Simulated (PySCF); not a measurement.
Gas-phase reaction: 3 HPO2 = PH3 + 6 O + 2 P

Method: PySCF energies (xtb for GFN2) plus ideal-gas RRHO corrections (1 bar). † marks an energy on the PBE0/def2-TZVP geometry and frequencies; other levels use their own. Open shells (unrestricted): O (multiplicity 3, electronic degeneracy 9), P (multiplicity 4); the rest are closed-shell singlets. GFN2 has no spin-polarisation term. Spin-orbit splitting is ignored; it lowers the true energy and changes the entropy of O. B3LYP is the form with VWN-RPA correlation. HPO2: computed as isolated molecules; such fragments, hydroxides, amides, oligomers or adducts are transient or little studied in the gas. The harmonic model lacks anharmonicity and excited electronic states, which grow with temperature; levels with a mode under 35 cm⁻¹ are left out. Internal rotation in HPO2 is treated as a harmonic vibration of one conformer, which makes the entropy rough.

```csv
level,"ΔE electronic, kJ","ΔH°(298 K), kJ","ΔS°(298 K), J/K","ΔG°(1800 K), kJ"
B3LYP/def2-TZVP†,3488,3435,722,2081
BLYP/def2-TZVP†,3620,3568,722,2214
GFN2-xTB,5934,5888,720,4544
M06-2X/def2-TZVP†,3563,3510,722,2156
PBE0/def2-TZVP,3457,3405,722,2051
ωB97M-V/def2-TZVP†,3588,3535,722,2182
```
ΔH° is lowest at PBE0/def2-TZVP and highest at GFN2-xTB. No reference value is set beside these.
